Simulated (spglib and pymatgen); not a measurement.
Space group Fd-3m, origin choice 1 (No. 227); a = 6.327 Å, b = 6.327 Å, c = 6.327 Å, α = 90.00°, β = 90.00°, γ = 90.00°

| atom | site | symmetry | x | y | z |
|---|---|---|---|---|---|
| Li | 8a | -43m | 0.0000 | 0.0000 | 0.0000 |
| Al | 8b | -43m | 0.5000 | 0.5000 | 0.5000 |

All Li atoms are moved by 0.15 Å along [010], the rest is kept.

**Question.** Which space group has the crystal after this change?

**Answer.** Tetragonal, point group 4mm (order 8, from 48), Pearson symbol tI8. Geometry alone; nothing is said of energy. Sites in one of the equivalent settings:

Space group I4₁md (No. 109); a = b = 4.474 Å, c = 6.327 Å, α = β = γ = 90.00°

| atom | site | symmetry | x | y | z |
|---|---|---|---|---|---|
| Li | 4a | 2mm. | 0.0000 | 0.0000 | 0.7737 |
| Al | 4a | 2mm. | 0.0000 | 0.0000 | 0.2500 |

Coordinates from mp-1067 of the Materials Project (computed, not measured). Worked out with spglib and pymatgen to 0.01 Å.
